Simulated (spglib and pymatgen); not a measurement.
**HoBr₃ structure problem**

Here is the system:

```
HoBr3
1.0
    9.99082     0.00000     0.00000
   -4.99541     8.65230     0.00000
    0.00000     0.00000     3.71672
Ho Br
2 6
Direct
  0.33333   0.66667   0.75000
  0.66667   0.33333   0.25000
  0.21229   0.42459   0.25000
  0.78771   0.57541   0.75000
  0.78771   0.21229   0.75000
  0.21229   0.78771   0.25000
  0.57541   0.78771   0.25000
  0.42459   0.21229   0.75000
```

**Question.** What is the symmetry of this crystal? Give space group, standard cell and sites.

**Answer.** Hexagonal, point group 6/mmm, Pearson symbol hP8; the primitive cell holds 8 atoms. Sites, in one of the equivalent choices of origin:

Space group P6₃/mmc (No. 194); a = b = 9.991 Å, c = 3.717 Å, α = β = 90.00°, γ = 120.00°

| atom | site | symmetry | x | y | z |
|---|---|---|---|---|---|
| Ho | 2d | -6m2 | 0.6667 | 0.3333 | 0.2500 |
| Br | 6h | mm2 | 0.2123 | 0.4246 | 0.2500 |

Structure: Materials Project mp-977375, relaxed with DFT. Worked out with spglib and pymatgen to 0.01 Å.
